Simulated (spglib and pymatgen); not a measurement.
```cif
data_Fe4K4O10Rb8
_chemical_formula_sum 'K4 Rb8 Fe4 O10'
_space_group_name_H-M_alt 'C2/m'
_space_group_IT_number 12
_space_group_name_Hall '-C 2y'
_cell_length_a 6.99724
_cell_length_b 12.03510
_cell_length_c 6.97758
_cell_angle_alpha 90.000
_cell_angle_beta 90.098
_cell_angle_gamma 90.000
loop_
_space_group_symop_operation_xyz
  'x, y, z'
  '-x, -y, -z'
  '-x, y, -z'
  'x, -y, z'
  'x+1/2, y+1/2, z'
  '-x+1/2, -y+1/2, -z'
  '-x+1/2, y+1/2, -z'
  'x+1/2, -y+1/2, z'
loop_
_atom_site_label
_atom_site_type_symbol
_atom_site_symmetry_multiplicity
_atom_site_Wyckoff_symbol
_atom_site_fract_x
_atom_site_fract_y
_atom_site_fract_z
_atom_site_occupancy
K1 K 4 g 0.00000 0.22290 0.00000 1
Rb1 Rb 4 h 0.50000 0.25830 0.50000 1
Rb2 Rb 4 i 0.33560 0.00000 0.18375 1
Fe1 Fe 4 i 0.19800 0.00000 0.69520 1
O1 O 2 c 0.50000 0.50000 0.50000 1
O2 O 8 j 0.20370 0.36310 0.21230 1
```

Task: Decompose the zone-centre vibrations into irreducible representations and say which are IR or Raman active.

Result: Point group 2/m, 13 atoms in the primitive cell, 39 modes. Γ = 9Ag + 9Bg + 8Au + 13Bu. Acoustic: Au + 2Bu. IR active: 7Au + 11Bu. Raman active: 9Ag + 9Bg. Silent: none. (Labels as in phonopy's character tables, standard setting.)

Task: Which tensor components does the point group allow?

Result: 
- Point group = 2/m
- Centre of inversion = yes
- Chiral (Sohncke) group = no
- Spontaneous polarisation = forbidden
- Dielectric tensor = 4 independent; non-zero ε11, ε22, ε33, ε13
- Piezoelectric tensor = all zero
- Elastic tensor = 13 independent; non-zero C11, C12, C13, C15, C22, C23, C25, C33, C35, C44, C46, C55, C66

(Cartesian frame: b along y, a along x; Voigt indices.)

Structure: Materials Project mp-1211726, relaxed with DFT. Analysis: spglib and pymatgen, 0.01 Å.
